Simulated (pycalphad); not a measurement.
All values are pycalphad results on the COST 507 light-alloy database (1999) (1 atm), not direct measurements. These are 1990s assessments: newer ones move some temperatures and phases. Phase fractions are per mole of atoms.

Problem. Give the equilibrium state of Sn-0.02502Al (wt.%) at 67 °C.

Solution. 
```
T = 340.00 K, P = 101325 Pa, N = 1 mol of atoms
G = -17471 J/mol, H = 1158 J/mol, S = 54.79 J/(mol K)  (SER reference)
chemical potentials (J/mol): Sn -17479, Al -9691
phase             fraction      x(Sn)      x(Al)
BCT_A5              0.9995     0.9994   0.000601
FCC_A1              0.0005   1.19e-07     1.0000
```

FCC_A1 is fcc; BCT_A5 is bct (Sn).
